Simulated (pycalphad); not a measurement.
All values are pycalphad results on the COST 507 light-alloy database (1999) (1 atm), not direct measurements. The data set is of 1999 and partly superseded.

Al-2.52Sn-1.11Zn (at.%): equilibrium cooling sequence

```
T (°C)              phases above              phases below
------  ------------------------  ------------------------
641.3                     LIQUID           FCC_A1 + LIQUID
221.8            FCC_A1 + LIQUID  BCT_A5 + FCC_A1 + LIQUID
221.3   BCT_A5 + FCC_A1 + LIQUID           BCT_A5 + FCC_A1
```

Changes were sought between steps of 20 K, so a narrower field can be missed.

FCC_A1 is fcc; BCT_A5 is bct (Sn).
